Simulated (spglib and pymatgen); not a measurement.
Space group P4/mbm (No. 127); a = b = 7.2218 Å, c = 8.0945 Å, α = β = γ = 90.00°

| atom | site | symmetry | x | y | z |
|---|---|---|---|---|---|
| Dy | 8k | ..m | 0.1808 | 0.3192 | 0.2237 |
| Dy | 2b | 4/m.. | 0.5000 | 0.5000 | 0.5000 |
| Si | 4h | m.2m | 0.3851 | 0.1149 | 0.5000 |
| B | 8i | m.. | 0.1720 | 0.0392 | 0.0000 |
| B | 4g | m.2m | 0.4092 | 0.0908 | 0.0000 |
| B | 4e | 4.. | 0.0000 | 0.0000 | 0.1615 |

Question: How many optical modes are there at Γ, of which symmetry, and which show in IR and Raman spectra?

Answer: Point group 4/mmm, 30 atoms in the primitive cell, 90 modes. Γ = 7A1g + 6A2g + 5B1g + 6B2g + 9Eg + 4A1u + 7A2u + 5B1u + 2B2u + 15Eu. Acoustic: A2u + Eu. IR active: 6A2u + 14Eu. Raman active: 7A1g + 5B1g + 6B2g + 9Eg. Silent: 6A2g + 4A1u + 5B1u + 2B2u. (Labels as in phonopy's character tables, standard setting.)

Coordinates from mp-1212823 of the Materials Project (computed, not measured). (spglib and pymatgen; tolerance 0.01 Å.)
